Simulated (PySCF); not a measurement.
Gas-phase reaction: CrO2F2 + O ⇌ CrO3 + F2

Computed with PySCF and rigid-rotor harmonic-oscillator thermochemistry at 1 bar. † marks an energy on the PBE0/def2-TZVP geometry and frequencies; other levels use their own. CCSD(T) freezes the core. 6-31G* has spherical d functions here. Open shells (unrestricted): O (multiplicity 3); the rest are closed-shell singlets. Spin-orbit splitting is ignored; it lowers the true energy and changes the entropy of O. B3LYP is the form with VWN-RPA correlation. CCSD(T) isn't extrapolated to the basis-set limit. Strong static correlation: CrO3. Warning, large T1 diagnostic: CrO2F2, CrO3 (CCSD(T)/def2-SVP†).

| level | ΔH°(298 K), kJ |
|---|---|
| B3LYP/def2-TZVP† | ? |
| BLYP/def2-TZVP† | 270 |
| CCSD(T)/def2-SVP† | 308 |
| HF/6-31G* | 586 |
| PBE0/def2-TZVP | ? |

Question: What belongs in the gaps?

Answer: 
- B3LYP/def2-TZVP†, ΔH°(298 K), kJ: 311
- PBE0/def2-TZVP, ΔH°(298 K), kJ: 317
